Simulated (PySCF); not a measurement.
In(Et)2(OH), C4H11InO, SMILES [CH2](C)[In]([OH])[CH2]C, GFN2-xTB optimised geometry.

```
17

In    -0.08    -0.08     0.00
C      2.22    -0.08     0.00
C      2.77     1.33    -0.04
H      2.54    -0.66    -0.87
H      2.53    -0.60     0.90
H      2.44     1.91     0.82
H      2.44     1.85    -0.95
H      3.87     1.32    -0.04
C     -1.76    -1.61    -0.04
C     -3.02    -1.00     0.54
H     -1.44    -2.49     0.51
H     -1.90    -1.89    -1.09
H     -3.25    -0.07     0.03
H     -2.89    -0.79     1.60
H     -3.87    -1.68     0.42
O     -0.88     1.73     0.00
H     -0.31     2.49    -0.01
```

Density from PBE0/def2-SVP, def2 effective core potentials past Kr in PySCF at that geometry. The core electrons that the potentials of In replace are not part of the density.

Minimum of the electron density along straight lines between bonded atoms, close to the bond critical point (lines longer than 1.1 times the sum of covalent radii, or with two minima, are not listed):

```json
[
 {"bond": "In1–C2", "length / Å": "2.296", "ρ at the minimum / e bohr⁻³": "0.077", "∇²ρ there / e bohr⁻⁵": "0.12", "position (fraction from the first atom)": "0.50"},
 {"bond": "C2–C3", "length / Å": "1.517", "ρ at the minimum / e bohr⁻³": "0.244", "∇²ρ there / e bohr⁻⁵": "-0.55", "position (fraction from the first atom)": "0.50"},
 {"bond": "C2–H4", "length / Å": "1.090", "ρ at the minimum / e bohr⁻³": "0.273", "∇²ρ there / e bohr⁻⁵": "-0.97", "position (fraction from the first atom)": "0.62"},
 {"bond": "C2–H5", "length / Å": "1.090", "ρ at the minimum / e bohr⁻³": "0.273", "∇²ρ there / e bohr⁻⁵": "-0.97", "position (fraction from the first atom)": "0.62"},
 {"bond": "C3–H6", "length / Å": "1.092", "ρ at the minimum / e bohr⁻³": "0.274", "∇²ρ there / e bohr⁻⁵": "-0.99", "position (fraction from the first atom)": "0.62"},
 {"bond": "C3–H7", "length / Å": "1.092", "ρ at the minimum / e bohr⁻³": "0.274", "∇²ρ there / e bohr⁻⁵": "-0.99", "position (fraction from the first atom)": "0.62"},
 {"bond": "C3–H8", "length / Å": "1.093", "ρ at the minimum / e bohr⁻³": "0.273", "∇²ρ there / e bohr⁻⁵": "-0.99", "position (fraction from the first atom)": "0.62"},
 {"bond": "In1–C9", "length / Å": "2.275", "ρ at the minimum / e bohr⁻³": "0.080", "∇²ρ there / e bohr⁻⁵": "0.12", "position (fraction from the first atom)": "0.51"},
 {"bond": "C9–C10", "length / Å": "1.516", "ρ at the minimum / e bohr⁻³": "0.244", "∇²ρ there / e bohr⁻⁵": "-0.55", "position (fraction from the first atom)": "0.50"},
 {"bond": "C9–H11", "length / Å": "1.091", "ρ at the minimum / e bohr⁻³": "0.273", "∇²ρ there / e bohr⁻⁵": "-0.98", "position (fraction from the first atom)": "0.62"},
 {"bond": "C9–H12", "length / Å": "1.091", "ρ at the minimum / e bohr⁻³": "0.272", "∇²ρ there / e bohr⁻⁵": "-0.97", "position (fraction from the first atom)": "0.62"},
 {"bond": "C10–H13", "length / Å": "1.090", "ρ at the minimum / e bohr⁻³": "0.277", "∇²ρ there / e bohr⁻⁵": "-1.02", "position (fraction from the first atom)": "0.63"},
 {"bond": "C10–H14", "length / Å": "1.091", "ρ at the minimum / e bohr⁻³": "0.275", "∇²ρ there / e bohr⁻⁵": "-0.99", "position (fraction from the first atom)": "0.62"},
 {"bond": "C10–H15", "length / Å": "1.092", "ρ at the minimum / e bohr⁻³": "0.273", "∇²ρ there / e bohr⁻⁵": "-0.98", "position (fraction from the first atom)": "0.62"},
 {"bond": "In1–O16", "length / Å": "1.975", "ρ at the minimum / e bohr⁻³": "(withheld)", "∇²ρ there / e bohr⁻⁵": "0.67", "position (fraction from the first atom)": "0.52"},
 {"bond": "O16–H17", "length / Å": "0.954", "ρ at the minimum / e bohr⁻³": "(withheld)", "∇²ρ there / e bohr⁻⁵": "(withheld)", "position (fraction from the first atom)": "0.81"}
]
```

Task: Some entries are withheld; supply them.

Result: 
- In1–O16, ρ at the minimum / e bohr⁻³: 0.105
- O16–H17, ρ at the minimum / e bohr⁻³: 0.360
- O16–H17, ∇²ρ there / e bohr⁻⁵: -2.28
